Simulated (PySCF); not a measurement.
Gas-phase reaction: 3 trisilylamine + NH = 4 Si₂H₅ + Si(NH₂)₄

Method: PySCF energies plus ideal-gas RRHO corrections (1 bar). † marks an energy on the PBE0/def2-TZVP geometry and frequencies; other levels use their own. MP2 freezes the core. Open shells (unrestricted): NH (multiplicity 3), Si₂H₅ (multiplicity 2); the rest are closed-shell singlets. B3LYP is the form with VWN-RPA correlation. Si₂H₅, Si(NH₂)₄: computed as isolated molecules; such fragments, hydroxides, amides, oligomers or adducts are transient or little studied in the gas. MP2 isn't extrapolated to the basis-set limit; its ΔH°(298 K) is 445.1 kJ in def2-SVP and 450.4 kJ in def2-TZVPP. The harmonic model lacks anharmonicity and excited electronic states, which grow with temperature; levels with a mode under 35 cm⁻¹ are left out. Internal rotation in trisilylamine, Si₂H₅, Si(NH₂)₄ is treated as a harmonic vibration of one conformer, which makes the entropy rough.

```json
[
 {"level": "B3LYP/def2-TZVP†", "ΔE electronic, kJ": "342", "ΔH°(298 K), kJ": "374", "ΔS°(298 K), J/K": "224", "ΔG°(600 K), kJ": "237"},
 {"level": "M06-2X/def2-TZVP†", "ΔE electronic, kJ": "409", "ΔH°(298 K), kJ": "441", "ΔS°(298 K), J/K": "224", "ΔG°(600 K), kJ": "305"},
 {"level": "MP2/def2-TZVPP†", "ΔE electronic, kJ": "418", "ΔH°(298 K), kJ": "450", "ΔS°(298 K), J/K": "224", "ΔG°(600 K), kJ": "314"},
 {"level": "PBE0/def2-TZVP", "ΔE electronic, kJ": "286", "ΔH°(298 K), kJ": "319", "ΔS°(298 K), J/K": "224", "ΔG°(600 K), kJ": "182"},
 {"level": "ωB97X-V/def2-TZVP†", "ΔE electronic, kJ": "410", "ΔH°(298 K), kJ": "442", "ΔS°(298 K), J/K": "224", "ΔG°(600 K), kJ": "305"}
]
```
ΔH° is lowest at PBE0/def2-TZVP and highest at MP2/def2-TZVPP†. No reference value is set beside these.
